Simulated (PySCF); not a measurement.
Gas-phase reaction: TiCl4 + 4 F = TiF4 + 2 Cl2

Method: PySCF energies plus ideal-gas RRHO corrections (1 bar). † marks an energy on the PBE0/def2-TZVP geometry and frequencies; other levels use their own. MP2 and CCSD(T) freeze the core. 6-31G* has spherical d functions here. Open shells (unrestricted): F (multiplicity 2); the rest are closed-shell singlets. Spin-orbit splitting is ignored; it lowers the true energy and changes the entropy of F. B3LYP is the form with VWN-RPA correlation. MP2 isn't extrapolated to the basis-set limit. CCSD(T) isn't extrapolated to the basis-set limit. Warning, large T1 diagnostic: TiCl4, TiF4 (CCSD(T)/def2-SVP†).

```json
[
 {"level": "B3LYP/6-31G*", "ΔH°(298 K), kJ": "?"},
 {"level": "BLYP/def2-TZVP†", "ΔH°(298 K), kJ": "-1190"},
 {"level": "CCSD(T)/def2-SVP†", "ΔH°(298 K), kJ": "-984"},
 {"level": "HF/6-31G*", "ΔH°(298 K), kJ": "?"},
 {"level": "MP2/def2-SVP†", "ΔH°(298 K), kJ": "-1046"},
 {"level": "r2SCAN/def2-TZVP†", "ΔH°(298 K), kJ": "-1106"},
 {"level": "ωB97M-V/def2-TZVP†", "ΔH°(298 K), kJ": "?"},
 {"level": "ωB97X-V/def2-TZVP†", "ΔH°(298 K), kJ": "?"}
]
```

Some entries are withheld; supply them.


- B3LYP/6-31G*, ΔH°(298 K), kJ: -1153
- HF/6-31G*, ΔH°(298 K), kJ: -634
- ωB97M-V/def2-TZVP†, ΔH°(298 K), kJ: -1127
- ωB97X-V/def2-TZVP†, ΔH°(298 K), kJ: -1132
